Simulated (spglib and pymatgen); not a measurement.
## SrZn5 in Pnma

Space group Pnma (No. 62); a = 12.917 Å, b = 5.269 Å, c = 6.619 Å, α = β = γ = 90.00°

```tsv
atom	site	symmetry	x	y	z
Sr	4c	.m.	0.0889	0.7500	0.3570
Zn	4c	.m.	0.0197	0.2500	0.0942
Zn	4c	.m.	0.2128	0.2500	0.1623
Zn	4c	.m.	0.2064	0.2500	0.5460
Zn	8d	1	0.1448	0.0001	0.8490
```

Task: List all atoms of the conventional cell.

Result: 24 atoms, in fractional coordinates:

| atom | x | y | z |
|---|---|---|---|
| Sr | 0.0889 | 0.7500 | 0.3570 |
| Sr | 0.4111 | 0.2500 | 0.8570 |
| Sr | 0.5889 | 0.7500 | 0.1430 |
| Sr | 0.9111 | 0.2500 | 0.6430 |
| Zn | 0.0197 | 0.2500 | 0.0942 |
| Zn | 0.4803 | 0.7500 | 0.5942 |
| Zn | 0.5197 | 0.2500 | 0.4058 |
| Zn | 0.9803 | 0.7500 | 0.9058 |
| Zn | 0.2128 | 0.2500 | 0.1623 |
| Zn | 0.2872 | 0.7500 | 0.6623 |
| Zn | 0.7128 | 0.2500 | 0.3377 |
| Zn | 0.7872 | 0.7500 | 0.8377 |
| Zn | 0.2064 | 0.2500 | 0.5460 |
| Zn | 0.2936 | 0.7500 | 0.0460 |
| Zn | 0.7064 | 0.2500 | 0.9540 |
| Zn | 0.7936 | 0.7500 | 0.4540 |
| Zn | 0.1448 | 0.0001 | 0.8490 |
| Zn | 0.1448 | 0.4999 | 0.8490 |
| Zn | 0.3552 | 0.5001 | 0.3490 |
| Zn | 0.3552 | 0.9999 | 0.3490 |
| Zn | 0.6448 | 0.0001 | 0.6510 |
| Zn | 0.6448 | 0.4999 | 0.6510 |
| Zn | 0.8552 | 0.5001 | 0.1510 |
| Zn | 0.8552 | 0.9999 | 0.1510 |

Structure: Materials Project mp-1435, relaxed with DFT. Analysis: spglib and pymatgen, 0.01 Å.
